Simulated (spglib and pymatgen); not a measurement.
A powder of TmI₃ is hexagonal.

Simulated powder pattern, Cu Kα, λ = 1.54184 Å (kinematic, ideal powder, no thermal factors, no anomalous dispersion; the 18 strongest lines at most, above 1 %, up to 2θ = 90°):

```json
[
 {"2θ (°)": "9.30", "I/Imax (%)": "100"},
 {"2θ (°)": "16.14", "I/Imax (%)": "27"},
 {"2θ (°)": "18.66", "I/Imax (%)": "62"},
 {"2θ (°)": "24.77", "I/Imax (%)": "21"},
 {"2θ (°)": "29.44", "I/Imax (%)": "96"},
 {"2θ (°)": "32.62", "I/Imax (%)": "18"},
 {"2θ (°)": "33.76", "I/Imax (%)": "33"},
 {"2θ (°)": "33.99", "I/Imax (%)": "22"},
 {"2θ (°)": "36.38", "I/Imax (%)": "42"},
 {"2θ (°)": "41.19", "I/Imax (%)": "37"},
 {"2θ (°)": "41.39", "I/Imax (%)": "14"},
 {"2θ (°)": "44.51", "I/Imax (%)": "13"},
 {"2θ (°)": "46.08", "I/Imax (%)": "11"},
 {"2θ (°)": "49.83", "I/Imax (%)": "23"},
 {"2θ (°)": "50.13", "I/Imax (%)": "9.3"},
 {"2θ (°)": "58.94", "I/Imax (%)": "25"},
 {"2θ (°)": "70.20", "I/Imax (%)": "16"},
 {"2θ (°)": "73.78", "I/Imax (%)": "21"}
]
```

Task: Index the lines and give the lattice centring and cell parameters.

Result: Centring P, a = 10.981 Å, b = 10.981 Å, c = 3.940 Å, α = 90.00°, β = 90.00°, γ = 120.00°. Lines: 9.30° (1 0 -1 0), 16.14° (1 1 -2 0), 18.66° (2 0 -2 0), 24.77° (2 1 -3 0), 29.44° (2 0 -2 1), 32.62° (2 2 -4 0), 33.76° (2 1 -3 1), 33.99° (3 1 -4 0), 36.38° (3 0 -3 1), 41.19° (3 1 -4 1), 41.39° (3 2 -5 0), 44.51° (4 0 -4 1), 46.08° (0002), 49.83° (3 3 -6 0), 50.13° (2 0 -2 2), 58.94° (5 1 -6 1), 70.20° (3 3 -6 2), 73.78° (5 3 -8 1)+(7 0 -7 1). The structure behind the pattern has space group P6₃/mmc (No. 194); the lines alone need not fix it.

Coordinates from mp-865353 of the Materials Project (computed, not measured). Worked out with spglib and pymatgen to 0.01 Å.
